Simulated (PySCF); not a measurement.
Job for PySCF: R-M06-2X/6-31G* on C2H6GeO (SMILES C=[CH][GeH2][OH]), a point of a torsion scan.

```python
from pyscf import gto, scf, dft, mp
from pyscf.data.elements import chemcore

mol = gto.M(
    atom='''
    C     1.72327403   -0.36192483   -0.03287589
    C     0.72516266    0.38348716   -0.47677947
    Ge   -1.04596434    0.45243828    0.37259657
    O    -0.89747256    1.01149468    2.01963884
    H     1.61030332   -1.01065751    0.82385959
    H     2.69704662   -0.37098333   -0.50016367
    H     0.88363646    1.01373349   -1.34131129
    H    -1.72545534   -0.89968972    0.41298157
    H    -1.95165443    1.48916564   -0.21728291
    H    -0.23799448    0.59128231    2.56699507
    ''',
    basis='6-31g*',
    cart=True,
    charge=0, spin=0, verbose=3, max_memory=1800)
mf = dft.RKS(mol, xc='m062x')
mf.conv_tol = 1e-8
mf.max_cycle = 100
mf.kernel()
if not mf.converged:
    mf = mf.newton().run(mf.mo_coeff, mf.mo_occ)
```

Problem. Predict the final total energy.

Solution. -2231.6610 hartree.
